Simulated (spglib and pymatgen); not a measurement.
**Er6CoBr10 structure problem**

This cell was written in a non-standard basis with a shifted origin.

```
Er6CoBr10
1.0
    1.11738     3.18555    -8.36820
    1.19452   -11.73620     8.36820
   -6.06782     3.18555    -8.36820
Br Co Er
10 1 6
Direct
  0.54318   0.54155   0.03201
  0.25528   0.42775   0.73111
  0.18898   0.06115   0.60381
  0.47688   0.17495   0.90471
  0.81828   0.61745   0.26871
  0.74728   0.25865   0.16881
  0.07288   0.71365   0.56041
  0.65928   0.88905   0.07541
  0.91388   0.98525   0.36711
  0.98488   0.34405   0.46701
  0.36608   0.80135   0.81791
  0.41388   0.66825   0.46101
  0.76608   0.08475   0.78691
  0.68668   0.75575   0.69691
  0.96608   0.51795   0.84891
  0.04548   0.84695   0.93891
  0.31828   0.93445   0.17481
```

Find the space group, the conventional cell and the occupied Wyckoff positions.

Triclinic, point group -1, Pearson symbol aP17; the primitive cell holds 17 atoms. Sites, in one of the equivalent choices of origin:

Space group P-1 (No. 2); a = 7.185 Å, b = 8.858 Å, c = 9.023 Å, α = 107.97°, β = 97.11°, γ = 105.13°

```json
[
 {"atom": "Er", "site": "2i", "symmetry": "1", "x": "0.3569", "y": "0.1331", "z": "0.6760"},
 {"atom": "Er", "site": "2i", "symmetry": "1", "x": "0.0310", "y": "0.7166", "z": "0.4144"},
 {"atom": "Er", "site": "2i", "symmetry": "1", "x": "0.1210", "y": "0.0456", "z": "0.2548"},
 {"atom": "Co", "site": "1b", "symmetry": "-1", "x": "0.0000", "y": "0.0000", "z": "0.5000"},
 {"atom": "Br", "site": "2i", "symmetry": "1", "x": "0.5492", "y": "0.1839", "z": "0.4131"},
 {"atom": "Br", "site": "2i", "symmetry": "1", "x": "0.2141", "y": "0.7402", "z": "0.1510"},
 {"atom": "Br", "site": "2i", "symmetry": "1", "x": "0.0868", "y": "0.3736", "z": "0.3240"},
 {"atom": "Br", "site": "2i", "symmetry": "1", "x": "0.2575", "y": "0.0877", "z": "0.9630"},
 {"atom": "Br", "site": "2i", "symmetry": "1", "x": "0.6491", "y": "0.5427", "z": "0.2252"}
]
```

Coordinates from mp-1189721 of the Materials Project (computed, not measured). Analysis: spglib and pymatgen, 0.01 Å.
